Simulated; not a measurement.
System: dimethylsilyloxyboronic acid, C2H9BO3Si, charge 0, multiplicity 1. SMILES: C[SiH](C)OB(O)O
Structure (B3LYP-D3(BJ)/def2-TZVP minimum search):
```
Si
O 1 1.6501
B 2 1.3722 1 142.62
O 3 1.3662 2 119.88 1 177.90
H 4 0.9613 3 111.89 2 -0.48
O 3 1.3696 4 116.12 5 179.74
H 6 0.9598 3 114.04 4 -180.00
H 1 1.4825 2 107.07 3 -117.45
C 1 1.8630 8 110.17 2 117.72
H 9 1.0916 1 110.93 8 -60.25
H 9 1.0924 10 108.00 1 121.89
H 9 1.0927 10 107.93 11 116.54
C 1 1.8743 8 108.97 2 -120.30
H 13 1.0928 1 109.88 8 -61.00
H 13 1.0929 14 106.96 1 -121.77
H 13 1.0935 14 107.06 15 -116.55
```

Wanted: enthalpy of formation at 298 K, in kcal/mol. Conventions: no dispersion term unless named; no spin-orbit coupling; non-relativistic; open shells spin-unrestricted; 6-31G* and kin with 6d, 5d where marked; valence correlation only. CBS(X,Y): correlation extrapolated as X^-3; Hartree-Fock from the larger set. Ab initio and DFT rows: single points at B3LYP-D3(BJ) geometries, with unscaled harmonic terms from B3LYP/6-31G* at its own minima, enthalpies of formation by atomisation with measured atoms.

| species | coefficient | E at PBE/6-31G*, Eh | E at B3LYP/def2-TZVPD, Eh | H(298 K) - E, kcal/mol |
|---|---|---|---|---|
| C[SiH](C)OB(O)O | +1 | -621.27903 | -622.06392 | 83.85 |
| B atom | -1 | -24.60094 | -24.66397 | - |
| C atom | -2 | -37.78288 | -37.85953 | - |
| H atom | -9 | -0.49743 | -0.50215 | - |
| O atom | -3 | -74.97380 | -75.09698 | - |
| Si atom | -1 | -289.20204 | -289.39218 | - |

The atoms take no thermal term, since their enthalpies of formation at 0 K are used: the result is the sum of coefficient times E, plus the molecule's thermal term, plus number times (enthalpy of formation minus H(298) - H(0)) over the atoms. Measured values of the atoms (G2/97 table in ASE), kcal/mol:

```
atom  number  enthalpy of formation of the gas at 0 K  H(298) - H(0) of the element's standard state
----  ------  ---------------------------------------  ---------------------------------------------
B          1                                   136.20                                           0.29
C          2                                   169.98                                           0.25
H          9                                    51.63                                           1.01
O          3                                    58.99                                           1.04
Si         1                                   106.60                                           0.76
```

Coupled cluster is a level with limits of its own, used here on species with T1 under 0.025 (0.045 for open shells) and stable references: CCSD(T)/CBS(cc-pV(T+d)Z,cc-pV(Q+d)Z). Value to compare with, CCSD(T)/CBS(cc-pV(T+d)Z,cc-pV(Q+d)Z): -280.8 kcal/mol. 1 Eh = 627.5095 kcal/mol.

Question: Work the quantity out at each level, and compare with CCSD(T)/CBS(cc-pV(T+d)Z,cc-pV(Q+d)Z).

Answer: 
- PBE/6-31G*: the sum of coefficient times E is -2.51202 Eh, or -1576.32 kcal/mol; the thermal terms add 83.85; the atoms' measured terms add 1210.64. Result: -281.8 kcal/mol. Its difference against CCSD(T)/CBS(cc-pV(T+d)Z,cc-pV(Q+d)Z) is -1.0 kcal/mol.
- B3LYP/def2-TZVPD: the sum of coefficient times E is -2.47842 Eh, or -1555.23 kcal/mol; the thermal terms add 83.85; the atoms' measured terms add 1210.64. Result: -260.7 kcal/mol. Its difference against CCSD(T)/CBS(cc-pV(T+d)Z,cc-pV(Q+d)Z) is 20.1 kcal/mol.
